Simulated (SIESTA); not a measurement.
A self-consistent single point of BeO (P3m1, 4 atoms in the cell) with SIESTA.

Level of theory: SIESTA 5.4.2 with GGA PBE, numerical atomic orbitals DZP, PseudoDojo PBE standard norm-conserving potentials (rewritten from UPF to PSML).

The change in words: 1 x 1 x 1 supercell, one O atom moved by 0.02 angstrom along z. Reference geometry:
```xyz
4
Lattice="1.3459 -2.3313 0.0000 1.3459 2.3313 0.0000 0.0000 0.0000 4.3669" Properties=species:S:1:pos:R:3 pbc="T T T"
Be     1.3459    -0.7771     2.1834
Be     1.3459     0.7771     0.0000
O      1.3459    -0.7771     3.8341
O      1.3459     0.7771     1.6507
```

Reference input (self-consistent single point, DFT, GGA PBE, numerical atomic orbitals DZP, PseudoDojo PBE standard norm-conserving potentials (rewritten from UPF to PSML)): XC.functional = GGA; XC.authors = PBE; potentials = PseudoDojo PBE standard; PAO.BasisSize = DZP; PAO.EnergyShift = 0.005 Ry; MeshCutoff = 350 Ry; kgrid.MonkhorstPack = 5 5 3; OccupationFunction = FD; ElectronicTemperature = 50 meV; PAO.Polarization.NonPerturbative = true; MaxSCFIterations = 150; SCF.Mixer.Method = Broyden. This run's input differs from it in these lines:

```diff
@@ -18,6 +18,6 @@
 %block AtomicCoordinatesAndAtomicSpecies
-     0.666666670    0.333333330    0.500000000  1
-     0.333333330    0.666666670    0.000000000  1
-     0.666666670    0.333333330    0.878000000  2
-     0.333333330    0.666666670    0.378000000  2
+     0.666667000    0.333333000    0.500000000  1
+     0.333333000    0.666667000    0.000000000  1
+     0.666667000    0.333333000    0.878000000  2
+     0.333333000    0.666667000    0.382580000  2
 %endblock AtomicCoordinatesAndAtomicSpecies
```

Output, abridged:

```
        iscf     Eharris(eV)        E_KS(eV)     FreeEng(eV)     dDmax    Ef(eV) dHmax(eV)
   scf:    1    -1633.496158    -1663.588782    -1663.588782  1.007159-13.165582  5.014982
   scf:    2    -1665.173938    -1664.464983    -1664.464983  0.108275-12.949887  2.661292
   scf:    3    -1664.883517    -1664.779728    -1664.779728  0.133389-12.527525  1.154871
   scf:    4    -1664.789949    -1664.786100    -1664.786100  0.124595-11.922922  0.099522
   scf:    5    -1664.786619    -1664.786482    -1664.786482  0.006486-11.880498  0.007950
   [... 2 lines left out ...]
   scf:    8    -1664.786488    -1664.786487    -1664.786487  0.000543-11.883267  0.002516
   scf:    9    -1664.786488    -1664.786487    -1664.786487  0.000122-11.883700  0.001628
   scf:   10    -1664.786487    -1664.786487    -1664.786487  0.000094-11.883830  0.001270
   scf:   11    -1664.786487    -1664.786487    -1664.786487  0.000039-11.884001  0.000873
SCF Convergence by DM+H criterion
max |DM_out - DM_in|         :     0.0000393614
max |H_out - H_in|      (eV) :     0.0008728612
SCF cycle converged after 11 iterations

Using DM_out to compute the final energy and forces

siesta: E_KS(eV) =            -1664.7865

siesta: E_KS - E_eggbox =     -1664.7865

siesta: Atomic forces (eV/Ang):
     1   -0.000000    0.000185    0.278771
     2    0.000000   -0.000181    0.241798
     3   -0.000000    0.000059    0.111417
     4   -0.000000   -0.000062   -0.631313
   Tot   -0.000000    0.000002    0.000673
   Max    0.631313
   Res    0.213532    sqrt( Sum f_i^2 / 3N )
   Max    0.631313    constrained

Stress tensor Voigt[x,y,z,yz,xz,xy] (kbar):      -94.17      -94.92      -60.30        0.00       -0.00       -0.00
(Free)E + p*V (eV/cell)    -1663.3647
   [... lines left out ...]
siesta: FreeEng =     -1664.786487
   [... lines left out ...]
siesta:    -0.058774    0.000000   -0.000000
siesta:    -0.000000   -0.059242    0.000000
siesta:    -0.000000    0.000000   -0.037635

siesta: Cell volume =         27.404241 Ang**3

siesta: Pressure (static):
siesta:                Solid            Molecule  Units
siesta:           0.00056508          0.00056780  Ry/Bohr**3
siesta:           0.05188336          0.05213306  eV/Ang**3
siesta:          83.12630771         83.52636427  kBar
```

The run converged in 11 iterations. Against the reference run the free energy rises by 2.0 meV/atom, the pressure goes from 8.13 to 8.31 GPa, the largest force goes from 0.101 to 0.631 eV/Å and the gap on the mesh goes from 7.633 to 7.586 eV.

The starting cell has typed, rounded lattice constants, without a prior relaxation at this level. Its lattice was rescaled by up to half a per cent. For this run, on top of that: 1 x 1 x 1 supercell, one O atom moved by 0.02 angstrom along z. Values carry the incompleteness of an atom-centred basis. With a pressure of about 8 GPa the cell is away from its equilibrium volume at this level.
